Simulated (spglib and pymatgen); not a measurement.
**Ho(GaFe)₆ structure problem**

An unreduced description of a crystal follows.

```
Ho(GaFe)6
1.0
   -2.50262    -4.26433     4.30157
    2.50262    -4.26433    -4.30157
    0.00000     0.00000     8.60315
Fe Ga Ho
6 6 1
Direct
  0.16384   0.25314   0.04058
  0.66384   0.75314   0.04058
  0.66384   0.75314   0.54058
  0.40625   0.99555   0.54058
  0.16384   0.25314   0.54058
  0.92143   0.51073   0.54058
  0.33046   0.91976   0.04058
  0.99722   0.58652   0.04058
  0.16384   0.75314   0.72730
  0.66384   0.25314   0.69544
  0.66384   0.25314   0.38572
  0.16384   0.75314   0.35386
  0.66384   0.25314   0.04058
```

Question: Find the space group, the conventional cell and the occupied Wyckoff positions.

Answer: Orthorhombic, point group mmm, Pearson symbol oI26; the primitive cell holds 13 atoms. Sites, in one of the equivalent choices of origin:

Space group Immm (No. 71); a = 5.0052 Å, b = 8.5287 Å, c = 8.6031 Å, α = β = γ = 90.00°

```json
[
 {"atom": "Ho", "site": "2a", "symmetry": "mmm", "x": "0.0000", "y": "0.0000", "z": "0.0000"},
 {"atom": "Ga", "site": "4j", "symmetry": "mm2", "x": "0.5000", "y": "0.0000", "z": "0.1867"},
 {"atom": "Ga", "site": "4i", "symmetry": "mm2", "x": "0.0000", "y": "0.0000", "z": "0.3451"},
 {"atom": "Ga", "site": "4g", "symmetry": "m2m", "x": "0.0000", "y": "0.3334", "z": "0.0000"},
 {"atom": "Fe", "site": "8k", "symmetry": "-1", "x": "0.2500", "y": "0.2500", "z": "0.2500"},
 {"atom": "Fe", "site": "4h", "symmetry": "m2m", "x": "0.5000", "y": "0.2424", "z": "0.0000"}
]
```

The structure is the DFT-relaxed one (GGA, GGA+U or r2SCAN) of Materials Project entry mp-1104739. By spglib and pymatgen, symprec 0.01 Å.
